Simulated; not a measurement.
System: sum formula WOCl2 (charge 0, triplet). The spin state was set by rule; other spins were not relaxed. SMILES: [W]([Cl])(=[O])[Cl]
Coordinates optimised at B3LYP-D3(BJ)/def2-TZVP:
```
W
O 1 1.6881
Cl 1 2.2896 2 119.28
Cl 1 2.2896 2 119.28 3 -180.00
```
Charge 0, spin multiplicity 3.

Parts of the frozen-core correlation energy in def2-TZVPP (hartree). Frozen orbitals: 15; correlated occupied orbitals by spin: 14 and 12; virtual: 142 and 144. Open shells are spin-unrestricted. Spin-orbit coupling is left out. In def2 rows, elements after Kr have scalar-relativistic effective core potentials.

```json
[
 {"term": "reference (HF)", "value": "-1060.47164"},
 {"term": "MP2 opposite-spin", "value": "-0.56569"},
 {"term": "MP2 same-spin", "value": "-0.23569"},
 {"term": "CCSD correlation", "value": "-0.81116"},
 {"term": "(T)", "value": "-0.04588"},
 {"term": "T1 diagnostic", "value": "0.029"},
 {"term": "largest doubles amplitude", "value": "0.043"},
 {"term": "<S^2> of the reference", "value": "2.124"}
]
```
